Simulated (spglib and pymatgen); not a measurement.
**TiAlPt: a form to analyse**

```yaml
crystal:
  lattice:
    - [4.41685, 0.00000, 0.00000]
    - [-2.20842, 3.82510, 0.00000]
    - [0.00000, 0.00000, 5.40771]
  atoms:
    - { symbol: Ti, position: [0.00000, 0.00000, 0.00000] }
    - { symbol: Ti, position: [0.00000, 0.00000, 0.50000] }
    - { symbol: Al, position: [0.33333, 0.66667, 0.25000] }
    - { symbol: Al, position: [0.66667, 0.33333, 0.75000] }
    - { symbol: Pt, position: [0.66667, 0.33333, 0.25000] }
    - { symbol: Pt, position: [0.33333, 0.66667, 0.75000] }
```

Q: Compute the reciprocal basis b1, b2, b3 (a_i·b_j = 2π δ_ij).

A: rows in 1/Å:
```
1.4225  0.8213  0.0000
0.0000  1.6426  0.0000
0.0000  0.0000  1.1619
```

Zone volume 2.715 Å⁻³.

Q: Reduce the Γ-centred 11×11×8 Monkhorst–Pack mesh by symmetry and time reversal: how many points are left?

A: 80 of 968.

Structure: Materials Project mp-570713, relaxed with DFT. (spglib and pymatgen; tolerance 0.01 Å.)
